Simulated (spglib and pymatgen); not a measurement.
Space group Pm-3m (No. 221); a = b = c = 3.4178 Å, α = β = γ = 90.00°

| atom | site | symmetry | x | y | z |
|---|---|---|---|---|---|
| Y | 1b | m-3m | 0.5000 | 0.5000 | 0.5000 |
| Rh | 1a | m-3m | 0.0000 | 0.0000 | 0.0000 |

Task: Which lines does a powder of this crystal give with Cu Kα radiation (λ = 1.54184 Å)?

Result: Simulated powder pattern, Cu Kα, λ = 1.54184 Å (kinematic, ideal powder, no thermal factors, no anomalous dispersion; the 30 strongest lines at most, above 1 %, up to 2θ = 90°):

```
2θ (°)  d (Å)  I/Imax (%)    hkl
------  -----  ----------  -----
37.20   2.417         100  (110)
53.63   1.709          17  (200)
67.08   1.395          34  (211)
79.28   1.208          11  (220)
```

Coordinates from mp-191 of the Materials Project (computed, not measured). Analysis: spglib and pymatgen, 0.01 Å.
